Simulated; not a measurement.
Input and output of a self-consistent single point for a (111) slab of Ni (cut from a parent of space group no. 225; 5 atoms in the cell) (unnamed code).

Method: PBE (plane waves, PAW; the unnamed code).

```xyz
5
Lattice="2.4815 0.0000 0.0000 1.2408 2.1491 0.0000 0.0000 0.0000 22.1047" Properties=species:S:1:pos:R:3 pbc="T T T"
Ni     0.0000     0.0000     7.0000
Ni     1.2408     0.7164     9.0262
Ni     2.4815     1.4327    11.0523
Ni     0.0000     0.0000    13.0785
Ni     1.2408     0.7164    15.1047
```
Moments meant for the start (each program seeds them in its own way; μB, in the order of the atoms Ni Ni Ni Ni Ni): 2.0 2.0 2.0 2.0 2.0.

Reference input (self-consistent single point, DFT, PBE, plane waves, default PAW files): basis.ecutwfc = 420 eV; kpoints.mp_grid.grid = 14 14 1; hamiltonian.xc = pbe; hamiltonian.pseudopotentials = {kind: paw} (the program's default PAW files); magnetization.spin_polarized = true; scf.occupations.method = gaussian; scf.occupations.width = 0.1 eV. This run's input differs from it in these lines:

Input for the unnamed code:
```diff
@@ -13,3 +13,3 @@
 basis:
-  ecutwfc: 420.0
+  ecutwfc: 355.0
 kpoints:
```

Output (repeated stretches shortened):

```
SCF iter   1: F=—  HF=-29193.949212 eV  |F-HF|=—  |Δ(HF+E_count)|=         —  Δρ=1.03e-1 (↑1.03e-1 ↓7.02e-2)  dr2=3.73e0  dr2_m=7.85e0  M=4.713 μB ∫|m|=5.094 μB  β_m=0.30  ethr=3.10e-3  ⟨swp⟩=10.2  Hψ=14047  notcnv=0  defer=56
Mixer restart at iter 1: flushing history
all-band conjugate gradients solve this SCF's bands
preconditioner: auto → LDOS
spin=Collinear: LDOS preconditioning applied to the charge; magnetization (m = ρ↑ − ρ↓) channel mixes plain (no charge-response kernel on spin).
   [... lines left out ...]
SCF iter  15: F=—  HF=-29197.273407 eV  |F-HF|=—  |Δ(HF+E_count)|=   4.47e-9  Δρ=6.72e-6 (↑1.34e-6 ↓6.72e-6)  dr2=1.31e-7  dr2_m=8.16e-9  M=3.385 μB ∫|m|=3.867 μB  β_m=0.96  ethr=8.67e-11  ⟨swp⟩=1.2  Hψ=2888  notcnv=0  defer=295
SCF iter  16: F=-29197.273407 eV  HF=-29197.273407 eV  |F-HF|=4.26e-8  |Δ(HF+E_count)|=   5.25e-9  Δρ=3.24e-6 (↑7.15e-7 ↓3.24e-6)  dr2=4.00e-8  dr2_m=1.82e-9  M=3.385 μB ∫|m|=3.867 μB  ethr=8.67e-11  ⟨swp⟩=11.8  Hψ=14327  notcnv=0
SCF 1 converged in 16 iterations: F = -29197.273407 eV  dr2 = 4.00e-8
Magnetization: 3.3845 μB (46.6923 up, 43.3077 down)
Absolute magnetization: 3.8710 μB (∫|ρ↑−ρ↓|, with the PAW one-centre terms)
Spin contamination: 0.0456 ħ² per cell (⟨S²⟩ above its minimum at these occupations)
Per-site moments (μB) at R_I (Å): [(0.7209120169379647, 1.0236388494383561), (0.722028574820963, 1.0236334138681187), (0.6964556639595066, 1.0236334138681187), (0.722028574820963, 1.0236334138681187), (0.7209120169379645, 1.0236388494383561)]
Free energy (F): -29197.273407 eV
Internal energy: -29197.229336 eV  (E = F + TS)
E sigma→0 (E₀):  -29197.251372 eV
Entropy (-TS):   -0.044071 eV (-8.814 meV/atom)
Fermi energy:    5.723623 eV
--- Forces (eV/Å), atoms counted from 1 ---
  atom   1  Ni    -0.00000000     0.00000000     0.08511713
   [... lines left out ...]
  atom   5  Ni     0.00000000    -0.00000000    -0.08511713
--- Stress (GPa, compression-positive) ---
       -1.621404       0.000000       0.000000
        0.000000      -1.621404      -0.000000
        0.000000      -0.000000      -0.301237
  P = ⅓ Tr σ = -1.1813 GPa (-11.813 kbar)
  The stress holds the Pulay correction. Without it, at fixed plane waves, as pw.x and ABINIT print it: P = -2.4362 GPa
```

The run converged in 16 iterations. 

The starting cell has typed, rounded lattice constants, without a prior relaxation at this level. The slab is cut from that crystal, and its faces are unrelaxed. Its lattice was rescaled by up to half a per cent. The magnetic order is the one reached from the typed start; others were not searched systematically. The cutoff lies below the one recommended for these files.

These are the values that this program gave, and no reference: magnetic slabs can end in a higher state.

Cost on one core of a shared machine: roughly 30 s.
